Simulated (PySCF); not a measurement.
Gas-phase reaction: 2 CH₃ + 5 C₂H₂ (acetylene) = 4 C₃H₄ (cyclic)

Energies from PySCF, thermal terms from the rigid-rotor harmonic-oscillator model, ideal gas at 1 bar. 'Table' is the NASA 1993 thermochemical table (part measured, part estimated). † marks an energy on the PBE0/def2-TZVP geometry and frequencies; other levels use their own. MP2 and CCSD(T) freeze the core. 6-31G* has spherical d functions here. Open shells (unrestricted): CH₃ (multiplicity 2); the rest are closed-shell singlets. B3LYP is the form with VWN-RPA correlation. MP2 isn't extrapolated to the basis-set limit. CCSD(T) isn't extrapolated to the basis-set limit. The table's entry may be an old estimate for C₃H₄ (cyclic) (not checked at source).

| level | ΔH°(298 K), kJ |
|---|---|
| table | -326.4 |
| B3LYP/6-31G* | -398.1 |
| BLYP/def2-TZVP† | (withheld) |
| CCSD(T)/def2-SVP† | -350.3 |
| HF/6-31G* | -165.4 |
| HF/def2-TZVP† | -96.7 |
| MP2/def2-TZVPP† | -318.7 |
| PBE/def2-SVP | -524.2 |
| PBE/def2-TZVP† | (withheld) |
| PBE0/def2-QZVP† | -433.1 |
| LDA/def2-TZVP† | (withheld) |
| ωB97X-V/def2-TZVP† | (withheld) |

**Question.** Fill in the missing entries.

**Answer.** 
- BLYP/def2-TZVP†, ΔH°(298 K), kJ: -239.0
- PBE/def2-TZVP†, ΔH°(298 K), kJ: -424.5
- LDA/def2-TZVP†, ΔH°(298 K), kJ: -632.7
- ωB97X-V/def2-TZVP†, ΔH°(298 K), kJ: -413.9
